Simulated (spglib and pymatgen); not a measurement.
Given:

```
CELL_PARAMETERS angstrom
      7.20431     0.00000     0.00000
     -3.60215     6.23912     0.00000
      0.00000     0.00000     4.30868
ATOMIC_POSITIONS crystal
  Li 0.23212 0.00000 0.50000
  Li 0.76788 0.76788 0.50000
  Li 0.00000 0.23212 0.50000
  Sm 0.00000 0.57954 0.00000
  Sm 0.57954 0.00000 0.00000
  Sm 0.42046 0.42046 0.00000
  Ge 0.33333 0.66667 0.50000
  Ge 0.66667 0.33333 0.50000
  Ge 0.00000 0.00000 0.00000
```

### Question
Find the space group, the conventional cell and the occupied Wyckoff positions.

### Answer
Hexagonal, point group -6m2, Pearson symbol hP9; the primitive cell holds 9 atoms. Sites, in one of the equivalent choices of origin:

Space group P-62m (No. 189); a = b = 7.204 Å, c = 4.309 Å, α = β = 90.00°, γ = 120.00°

| atom | site | symmetry | x | y | z |
|---|---|---|---|---|---|
| Li | 3g | m2m | 0.7679 | 0.7679 | 0.5000 |
| Sm | 3f | m2m | 0.0000 | 0.5795 | 0.0000 |
| Ge | 2d | -6.. | 0.3333 | 0.6667 | 0.5000 |
| Ge | 1a | -62m | 0.0000 | 0.0000 | 0.0000 |

Coordinates from mp-15822 of the Materials Project (computed, not measured). Worked out with spglib and pymatgen to 0.01 Å.
